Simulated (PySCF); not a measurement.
Gas-phase reaction: SiCl₄ + F + SiF₃ ⇌ 2 SiCl₂F₂

Computed with PySCF (xtb for GFN2) and rigid-rotor harmonic-oscillator thermochemistry at 1 bar. † marks an energy on the PBE0/def2-TZVP geometry and frequencies; other levels use their own. 6-31G* has spherical d functions here. Open shells (unrestricted): F (multiplicity 2, electronic degeneracy 6), SiF₃ (multiplicity 2); the rest are closed-shell singlets. GFN2 has no spin-polarisation term. Spin-orbit splitting is ignored; it lowers the true energy and changes the entropy of F. B3LYP is the form with VWN-RPA correlation. The harmonic model lacks anharmonicity and excited electronic states, which grow with temperature; levels with a mode under 35 cm⁻¹ are left out.

| level | ΔE electronic, kJ | ΔH°(298 K), kJ | ΔS°(298 K), J/K | ΔG°(1800 K), kJ |
|---|---|---|---|---|
| B3LYP/6-31G* | -682 | -675 | -129 | -441 |
| B3LYP/def2-TZVP† | -668 | -661 | -129 | -427 |
| GFN2-xTB | -637 | -631 | -125 | -405 |
| HF/6-31G* | -537 | -530 | -130 | -294 |
| HF/def2-TZVP† | -533 | -527 | -129 | -292 |
| M06-2X/def2-TZVP† | -683 | -677 | -129 | -443 |
| PBE/def2-TZVP† | -672 | -666 | -129 | -431 |
| PBE0/def2-QZVP† | -663 | -657 | -129 | -422 |
| ωB97M-V/def2-TZVP† | -692 | -686 | -129 | -451 |
ΔH° is lowest at ωB97M-V/def2-TZVP† and highest at HF/def2-TZVP†. No reference value is set beside these.
